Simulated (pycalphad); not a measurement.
## Phase fractions of Al-3.487Sn-1.124Zn (wt.%)

Source of the numbers: pycalphad with the COST 507 light-alloy database (1999); pressure 1 atm. The data set is of 1999 and partly superseded. Phase fractions are per mole of atoms.

```csv
T (K),liquid,fcc,bct (Sn)
940,1.000,-,-
900,0.126,0.874,-
860,0.024,0.976,-
820,0.011,0.989,-
780,0.010,0.990,-
740,0.009,0.991,-
700,0.009,0.991,-
660,0.009,0.991,-
620,0.009,0.991,-
580,0.009,0.991,-
540,0.008,0.992,-
500,0.008,0.992,-
460,-,0.992,0.008
420,-,0.992,0.008
380,-,0.992,0.008
```
